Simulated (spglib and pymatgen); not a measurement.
```cif
data_H2O6P2Zr
_chemical_formula_sum 'Zr1 H2 P2 O6'
_space_group_name_H-M_alt 'P-3'
_space_group_IT_number 147
_space_group_name_Hall '-P 3'
_cell_length_a 5.51710
_cell_length_b 5.51710
_cell_length_c 5.62377
_cell_angle_alpha 90.000
_cell_angle_beta 90.000
_cell_angle_gamma 120.000
loop_
_atom_site_label
_atom_site_type_symbol
_atom_site_symmetry_multiplicity
_atom_site_Wyckoff_symbol
_atom_site_fract_x
_atom_site_fract_y
_atom_site_fract_z
_atom_site_occupancy
Zr1 Zr 1 a 0.00000 0.00000 0.00000 1
H1 H 2 d 0.66667 0.33333 0.45859 1
P1 P 2 d 0.33333 0.66667 0.29172 1
O1 O 6 g 0.19673 0.35988 0.21323 1
```

State what symmetry allows for the dielectric, piezoelectric and elastic tensors.


| Quantity | Value |
|---|---|
| Point group | -3 |
| Centre of inversion | yes |
| Chiral (Sohncke) group | no |
| Spontaneous polarisation | forbidden |
| Dielectric tensor | 2 independent; non-zero ε11, ε22, ε33 |
| Piezoelectric tensor | all zero |
| Elastic tensor | 7 independent; non-zero C11, C12, C13, C14, C15, C22, C23, C24, C25, C33, C44, C46, C55, C56, C66 |

(Cartesian frame: a along x, b in the xy plane; Voigt indices.)

The structure is the DFT-relaxed one (GGA, GGA+U or r2SCAN) of Materials Project entry mp-643013. Analysis: spglib and pymatgen, 0.01 Å.
